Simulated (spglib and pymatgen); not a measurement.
TiAu in P4/nmm

Space group P4/nmm, origin choice 1 (No. 129); a = b = 3.3223 Å, c = 6.1029 Å, α = β = γ = 90.00°

| atom | site | symmetry | x | y | z |
|---|---|---|---|---|---|
| Ti | 2c | 4mm | 0.5000 | 0.0000 | 0.1355 |
| Au | 2c | 4mm | 0.0000 | 0.5000 | 0.3603 |

In a 2×2×2 supercell of the conventional cell, repeated periodically, the Au atom at (0.0000, 0.5000, 0.3603) of the first cell is replaced by Sc; no atom relaxes.

Problem. What space group results, and how do the sites split?

Solution. Tetragonal, point group 4mm (order 8, from 16), Pearson symbol tP32. Sites in one of the equivalent settings:

Space group P4mm (No. 99); a = b = 6.645 Å, c = 12.206 Å, α = β = γ = 90.00°

| atom | site | symmetry | x | y | z |
|---|---|---|---|---|---|
| Ti | 1a | 4mm | 0.0000 | 0.0000 | 0.4322 |
| Ti | 1a | 4mm | 0.0000 | 0.0000 | 0.9322 |
| Ti | 2c | 2mm. | 0.0000 | 0.5000 | 0.4322 |
| Ti | 2c | 2mm. | 0.0000 | 0.5000 | 0.9322 |
| Ti | 1b | 4mm | 0.5000 | 0.5000 | 0.4322 |
| Ti | 1b | 4mm | 0.5000 | 0.5000 | 0.9322 |
| Ti | 4d | ..m | 0.2500 | 0.2500 | 0.0678 |
| Ti | 4d | ..m | 0.2500 | 0.2500 | 0.5677 |
| Sc | 1a | 4mm | 0.0000 | 0.0000 | 0.1802 |
| Au | 1a | 4mm | 0.0000 | 0.0000 | 0.6802 |
| Au | 2c | 2mm. | 0.0000 | 0.5000 | 0.1802 |
| Au | 2c | 2mm. | 0.0000 | 0.5000 | 0.6802 |
| Au | 1b | 4mm | 0.5000 | 0.5000 | 0.1802 |
| Au | 1b | 4mm | 0.5000 | 0.5000 | 0.6802 |
| Au | 4d | ..m | 0.2500 | 0.2500 | 0.3198 |
| Au | 4d | ..m | 0.2500 | 0.2500 | 0.8198 |

The structure is the DFT-relaxed one (GGA, GGA+U or r2SCAN) of Materials Project entry mp-998972. By spglib and pymatgen, symprec 0.01 Å.
